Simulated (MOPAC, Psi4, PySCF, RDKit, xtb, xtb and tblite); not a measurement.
Two geometries of SMILES C(C=O)CO, singlet, relaxed at GFN2-xTB with one dihedral held; other torsions can differ between them too.

Structure A

```
11

O      2.0768    -0.5115     1.3059
C      1.3536     0.0649     0.5406
C      0.3276    -0.5868    -0.3382
C      0.0259    -2.0317     0.0888
O      1.1438    -2.8678    -0.0173
H      1.4185     1.1633     0.4143
H      0.7327    -0.5823    -1.3552
H     -0.5837     0.0130    -0.3429
H     -0.3600    -2.0246     1.1188
H     -0.7382    -2.4590    -0.5656
H      1.8241    -2.5192     0.5764
```

Structure B

```
11

O      2.0680    -0.5178     1.3199
C      1.3484     0.0678     0.5571
C      0.3331    -0.5830    -0.3360
C     -0.2258    -1.8769     0.2828
O      0.7474    -2.8715     0.4210
H      1.4165     1.1673     0.4471
H      0.8421    -0.8297    -1.2730
H     -0.4740     0.1141    -0.5614
H     -0.6816    -1.6366     1.2555
H     -0.9991    -2.2929    -0.3683
H      1.4627    -2.5063     0.9636
```

Problem. Which is lower in energy at the level DF-MP2 (frozen core)/cc-pVTZ // GFN2-xTB (Psi4), and by how much?

Solution. A is lower, by 2.80 kJ/mol (dihedral O1–C2–C3–C4: 15° in A, 30° in B).

E(B) − E(A) in kJ/mol at the other levels, on the same two geometries: GFN2-xTB (xtb and tblite) 1.36; MMFF94 // GFN2-xTB (RDKit) 3.20; B3LYP/def2-TZVP // GFN2-xTB (Psi4) 2.67; B3LYP-D3(BJ)/def2-TZVP // GFN2-xTB (Psi4) 2.65; PBE/def2-TZVP // GFN2-xTB (Psi4) 2.40; PBE-D3(BJ)/def2-TZVP // GFN2-xTB (Psi4) 2.38; HF/cc-pVTZ // GFN2-xTB (Psi4) 3.57; UFF // GFN2-xTB (RDKit) 4.10; AM1, restricted, heats of formation // GFN2-xTB (MOPAC) 0.91; PM6, restricted, heats of formation // GFN2-xTB (MOPAC) 0.25; GFN1-xTB // GFN2-xTB (xtb) 0.91; restricted B3LYP/6-31G*, spherical d // GFN2-xTB (PySCF) 1.94; restricted LDA (SVWN5)/6-31G*, spherical d // GFN2-xTB (PySCF) 1.47; restricted B3LYP/LANL2DZ // GFN2-xTB (PySCF) 2.49; restricted M06-2X/6-31G*, spherical d // GFN2-xTB (PySCF) 2.57.
